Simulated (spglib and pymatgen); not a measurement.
Simulated powder pattern, Co Kα, λ = 1.79026 Å (kinematic, ideal powder, no thermal factors, no anomalous dispersion; the 14 strongest lines at most, above 1 %, up to 2θ = 90°):

```tsv
2θ (°)	I/Imax (%)
22.43	8.2
24.94	100
39.36	95
40.00	100
45.35	25
57.37	84
60.55	37
63.06	11
71.38	32
71.80	43
73.08	14
84.69	20
86.33	15
86.43	8.1
```

Q: Which structure gives this pattern?
A) Na4Ti5O12, P-3 (No. 147), a = b = 5.3154 Å, c = 9.5436 Å, α = β = 90.00°, γ = 120.00°
B) BaTiO3, C222₁ (No. 20), a = 5.7768 Å, b = 9.9505 Å, c = 14.0190 Å, α = β = γ = 90.00°
C) Ti3(BiO3)4, I4/mmm (No. 139), a = b = 3.8381 Å, c = 33.2418 Å, α = β = γ = 90.00°
D) NaTi2O4, Pnma (No. 62), a = 9.2444 Å, b = 2.9455 Å, c = 10.7385 Å, α = β = γ = 90.00°

A: A, Na4Ti5O12, P-3 (No. 147), a = b = 5.3154 Å, c = 9.5436 Å, α = β = 90.00°, γ = 120.00°

Other candidates: NaTi2O4, DFT-relaxed, Materials Project mp-29356; BaTiO3, DFT-relaxed, Materials Project mp-558125; Ti3(BiO3)4, DFT-relaxed, Materials Project mp-23335.

Coordinates from mp-555678 of the Materials Project (computed, not measured). By spglib and pymatgen, symprec 0.01 Å.
